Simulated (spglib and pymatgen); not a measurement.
Space group P4/mmm (No. 123); a = 2.5018 Å, b = 2.5018 Å, c = 18.1768 Å, α = 90.00°, β = 90.00°, γ = 90.00°

```json
[
 {"atom": "Fe", "site": "2g", "symmetry": "4mm", "x": "0.0000", "y": "0.0000", "z": "0.1044"},
 {"atom": "Fe", "site": "2g", "symmetry": "4mm", "x": "0.0000", "y": "0.0000", "z": "0.3013"},
 {"atom": "Fe", "site": "1b", "symmetry": "4/mmm", "x": "0.0000", "y": "0.0000", "z": "0.5000"},
 {"atom": "Fe", "site": "1c", "symmetry": "4/mmm", "x": "0.5000", "y": "0.5000", "z": "0.0000"},
 {"atom": "Ni", "site": "2h", "symmetry": "4mm", "x": "0.5000", "y": "0.5000", "z": "0.2029"},
 {"atom": "Ni", "site": "2h", "symmetry": "4mm", "x": "0.5000", "y": "0.5000", "z": "0.4002"}
]
```

Question: Do the factor-group analysis of the Γ-point phonons.

Answer: Point group 4/mmm, 10 atoms in the primitive cell, 30 modes. Γ = 4A1g + 4Eg + 6A2u + 6Eu. Acoustic: A2u + Eu. IR active: 5A2u + 5Eu. Raman active: 4A1g + 4Eg. Silent: none. (Labels as in phonopy's character tables, standard setting.)

Coordinates from mp-1225009 of the Materials Project (computed, not measured). By spglib and pymatgen, symprec 0.01 Å.
